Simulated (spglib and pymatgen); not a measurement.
```cif
data_C2B4Ni4Y2
_chemical_formula_sum 'Y2 Ni4 B4 C2'
_space_group_name_H-M_alt 'I4/mmm'
_space_group_IT_number 139
_space_group_name_Hall '-I 4 2'
_cell_length_a 3.54879
_cell_length_b 3.54879
_cell_length_c 10.37251
_cell_angle_alpha 90.000
_cell_angle_beta 90.000
_cell_angle_gamma 90.000
loop_
_atom_site_label
_atom_site_type_symbol
_atom_site_symmetry_multiplicity
_atom_site_Wyckoff_symbol
_atom_site_fract_x
_atom_site_fract_y
_atom_site_fract_z
_atom_site_occupancy
Y1 Y 2 b 0.00000 0.00000 0.50000 1
Ni1 Ni 4 d 0.00000 0.50000 0.25000 1
B1 B 4 e 0.00000 0.00000 0.14390 1
C1 C 2 a 0.00000 0.00000 0.00000 1
```

Q: Which lines does a powder of this crystal give with Cu Kα radiation (λ = 1.54184 Å)?

A: Simulated powder pattern, Cu Kα, λ = 1.54184 Å (kinematic, ideal powder, no thermal factors, no anomalous dispersion; the 30 strongest lines at most, above 1 %, up to 2θ = 90°):

```csv
2θ (°),I/Imax (%),hkl
17.10,4.7,(002)
26.55,26,(101)
34.59,34,(004)
36.27,23,(103)
39.91,100,(112)
50.62,1.7,(114)
50.99,6.7,(105)
51.50,27,(200)
58.87,6.6,(211)
63.53,22,(204)
64.62,8.1,(213)
65.57,24,(116)
68.64,1.8,(107)
72.97,4.2,(008)
75.41,4.2,(215)
75.82,7.8,(220)
81.98,1.3,(301)
86.09,9.0,(224)
87.07,1.9,(303)
89.31,18,(312)
89.38,1.5,(109)
```

The structure is the DFT-relaxed one (GGA, GGA+U or r2SCAN) of Materials Project entry mp-6576. Worked out with spglib and pymatgen to 0.01 Å.
